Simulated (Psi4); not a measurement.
A dimer, HBr ··· F2 (SMILES Br and FF); the first 2 atoms form monomer A.

```
4

Br     0.7124     0.0000     0.0000
H     -0.7124     0.0000     0.0000
F     -1.7332     2.4566     1.1952
F     -1.2501     3.6429     1.7516
```

### Question
What interaction energy does SAPT0/jun-cc-pVDZ, frozen core run with Psi4 1.11 give, and which attractive term is the largest?

### Answer
Total 0.14 kcal/mol: electrostatics -0.04, exchange 0.58, induction -0.06, dispersion -0.33. The most attractive term is dispersion.
